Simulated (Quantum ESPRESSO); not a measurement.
```yaml
crystal:
  lattice:
    - [4.86504, 0.00000, 0.00000]
    - [-2.43252, 4.21325, 0.00000]
    - [0.00000, 0.00000, 5.33234]
  atoms:
    - { symbol: Be, position: [0.00000, 0.50000, 0.66667] }
    - { symbol: Be, position: [0.50000, 0.00000, 0.00000] }
    - { symbol: Be, position: [0.50000, 0.50000, 0.33333] }
    - { symbol: F, position: [0.79063, 0.58126, 0.50000] }
    - { symbol: F, position: [0.20937, 0.79063, 0.83333] }
    - { symbol: F, position: [0.41874, 0.20937, 0.16667] }
    - { symbol: F, position: [0.20937, 0.41874, 0.50000] }
    - { symbol: F, position: [0.79063, 0.20937, 0.83333] }
    - { symbol: F, position: [0.58126, 0.79063, 0.16667] }
```
The geometry is a computed Materials Project entry, not a measured one. It is BeF2 in P6₂22; whether this form has been observed was not checked. Stability against distortions was not tested.

A lattice sum over point charges, one formal value an element (Be +2, F -1), with no Sternheimer factor, costs far less than a self-consistent run. Taken along the main axis of each site's self-consistent tensor, it gives:

```
site                        V along that axis, point charges (a.u.)
--------------------------  ---------------------------------------
F (atoms 4, 5, 6, 7, 8, 9)                                    0.255
```

### Question
How do the values of the PAW reconstruction of the field gradient on a scalar-relativistic PBE ground state (a modified build of Quantum ESPRESSO, JTH datasets) compare?

### Answer
| site | Vzz, PAW (a.u.) | PAW over point charges |
|---|---|---|
| F | 1.160 | 4.6 |
  Cores are frozen. Against all-electron runs on small test molecules, this scheme's |Vzz| missed by −6 to +4 % (−29 % in KF) on F.
